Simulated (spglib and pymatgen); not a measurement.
**SnPt structure problem**

```cif
data_Pt2Sn2
_chemical_formula_sum 'Sn2 Pt2'
_space_group_name_H-M_alt 'P63/mmc'
_space_group_IT_number 194
_space_group_name_Hall '-P 6c 2c'
_cell_length_a 4.14407
_cell_length_b 4.14407
_cell_length_c 5.47558
_cell_angle_alpha 90.000
_cell_angle_beta 90.000
_cell_angle_gamma 120.000
loop_
_atom_site_label
_atom_site_type_symbol
_atom_site_symmetry_multiplicity
_atom_site_Wyckoff_symbol
_atom_site_fract_x
_atom_site_fract_y
_atom_site_fract_z
_atom_site_occupancy
Sn1 Sn 2 c 0.33333 0.66667 0.25000 1
Pt1 Pt 2 a 0.00000 0.00000 0.00000 1
```

Compute the powder pattern for neutron radiation (λ = 1.5401 Å).

Simulated powder pattern, neutron, λ = 1.5401 Å (kinematic, ideal powder, no thermal factors, coherent scattering alone; the 30 strongest lines at most, above 1 %, up to 2θ = 90°):

| 2θ (°) | I/Imax (%) | hkl |
|---|---|---|
| 24.78 | 34 | (1 0 -1 0) |
| 29.73 | 33 | (1 0 -1 1) |
| 32.67 | 1.8 | (0002) |
| 41.44 | 100 | (1 0 -1 2) |
| 43.63 | 71 | (1 1 -2 0) |
| 50.83 | 9.2 | (2 0 -2 0) |
| 53.69 | 12 | (2 0 -2 1) |
| 55.56 | 4.3 | (1 1 -2 2) |
| 56.50 | 11 | (1 0 -1 3) |
| 61.74 | 52 | (2 0 -2 2) |
| 68.46 | 12 | (0004) |
| 69.18 | 11 | (2 1 -3 0) |
| 71.58 | 15 | (2 1 -3 1) |
| 74.00 | 7.3 | (2 0 -2 3) |
| 74.04 | 11 | (1 0 -1 4) |
| 78.62 | 75 | (2 1 -3 2) |
| 80.14 | 29 | (3 0 -3 0) |
| 84.79 | 54 | (1 1 -2 4) |
| 89.25 | 2.3 | (3 0 -3 2) |

Coordinates from mp-19856 of the Materials Project (computed, not measured). Analysis: spglib and pymatgen, 0.01 Å.
